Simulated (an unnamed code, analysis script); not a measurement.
# Calculated records

Some values are withheld and marked by numbers in brackets.

## Cobalt: energy against the total moment

It takes space group P6_3/mmc (No. 194, hexagonal). Conventional cell: a = 2.507 Å, b = 2.507 Å, c = 4.070 Å, α = 90.00°, β = 90.00°, γ = 120.00°. Nearest to Co lie 12 Co at 2.50 to 2.51 Å.

| Quantity | Value |
| --- | --- |
| method | PBE, PAW (harder files); collinear runs at fixed total moment and in a field on the spins (and 4 further levels or steps) |
| program | unnamed code and analysis script 1 |
| settings of one run | cutoff 900 eV, 18×18×10 k-mesh, Fermi-Dirac occupations, smearing width 0.1 eV |
| state of the free run | ferromagnetic |
| net moment of the free run | 3.23 μB |
| energy of the free run from the state without spin | -441 meV a cell |
| lowest of the fixed moments tried | [1] |
| dM/dB between 0 and 500 T | 0.0792 μB a cell per 1000 T |

Fill in the bracketed values.

[1] lowest of the fixed moments tried (Cobalt): M = 3.059 μB, -429 meV. Among the fixed moments, E(M) falls 429 meV below the state without spin and is lowest near 3.059 μB on this grid.

Wall times in the study that this comes from, which may hold more runs than are used here (unnamed code, Co, 2 atoms, cutoff 900 eV), on shared hosts:

| run | level | k-mesh | hardware | runs | wall time |
| --- | --- | --- | --- | --- | --- |
| SCF | PBE, spin-polarised | 10×10×6 | 2 threads of Arm Neoverse V1 | 1 | 6.2 s |
| SCF, from a saved state | PBE, spin-polarised | 18×18×10 | 2 threads of Arm Neoverse V1 | 1 | 16 s |
| SCF | PBE | 18×18×10 | 1 thread of Arm Neoverse V1 | 2 | 14 to 17 s each |
| SCF | PBE, spin-polarised | 18×18×10 | 1 thread of Arm Neoverse V1 | 15 | 35 s to 7 min each |

Each time is that of one step. Some steps read the files of earlier runs, which need not all be listed here.

[Hosts, paths, dates, database ids (printed as entryN), source tags and the programs' standing remarks are cut or masked in the printed files.]
